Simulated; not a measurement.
Input (CCSD(T,full)/cc-pwCVTZ):
A basis named .json is the Basis Set Exchange file of that set.

Input for the program:
```yaml
crystal:
  periodic: [false, false, false]
  atoms:
    - {symbol: C, position_ang: [1.61867528, 0.01151370, -0.05790463]}
    - {symbol: C, position_ang: [0.15210933, 0.08235962, 0.04169663]}
    - {symbol: C, position_ang: [-0.93394338, 0.66228183, 0.42136136]}
    - {symbol: C, position_ang: [-1.12049636, -0.63362996, -0.32277600]}
    - {symbol: H, position_ang: [1.98897337, -0.90367361, 0.41198806]}
    - {symbol: H, position_ang: [1.92841166, -0.02334365, -1.10591988]}
    - {symbol: H, position_ang: [2.09549333, 0.86826272, 0.41995368]}
    - {symbol: H, position_ang: [-1.43204361, 1.47774204, 0.91417112]}
    - {symbol: H, position_ang: [-1.40800904, -1.53412646, 0.22085169]}
    - {symbol: H, position_ang: [-1.47089492, -0.62001220, -1.35530879]}
basis:
  gaussian:
    orbitals: cc-pwCVTZ.json
magnetization: {spin_polarized: false}
correlation: {method: ccsd_t, frozen_orbitals: {C: 0, H: 0}}
```

End of the output:

```
integrals: 1.68 GiB planned
1468 factors; integrals over basis functions are off by at most 7.9e-4 eV
mean field: 1.00 GiB planned
mean field evaluation 1: about -4212.9715 eV, gradient 3.1e1 eV
mean field evaluation 2: about -4212.9735 eV, gradient 3.1e1 eV
mean field evaluation 4: about -4215.6701 eV, gradient 3.4e0 eV
mean field evaluation 8: about -4215.7074 eV, gradient 1.9e-4 eV
mean field evaluation 16: about -4215.7075 eV, gradient 2.4e-1 eV
mean field -4215.70744368 eV, -154.9243910461 hartree, gradient 1.6e-6 eV, S^2 0.000000; 0 other end points of the search recorded, 0 dependent functions left out
reference -4215.70744368 eV, -154.9243910461 hartree; 15, 15 occupied and 241, 241 virtual orbitals, 1468 factors
second order -23.21441764 eV of doubles, -0.00000000 eV of singles
coupled cluster: 4.11 GiB planned
cycle   1  -23.63468592 eV  change   -4.2e-1 eV  update   9.0e-2
cycle   2  -24.15348008 eV  change   -5.2e-1 eV  update   2.6e-2
cycle   3  -24.23796493 eV  change   -8.4e-2 eV  update   1.1e-2
cycle   4  -24.23438846 eV  change    3.6e-3 eV  update   2.9e-3
cycle   5  -24.23573942 eV  change   -1.4e-3 eV  update   1.0e-3
cycle   6  -24.23624037 eV  change   -5.0e-4 eV  update   2.6e-4
cycle   7  -24.23615013 eV  change    9.0e-5 eV  update   9.0e-5
cycle   8  -24.23612973 eV  change    2.0e-5 eV  update   3.4e-5
perturbative correction -0.92856790 eV, -0.0341242408 hartree
Total energy: -4240.87214130 eV, -155.8491766264 hartree
```
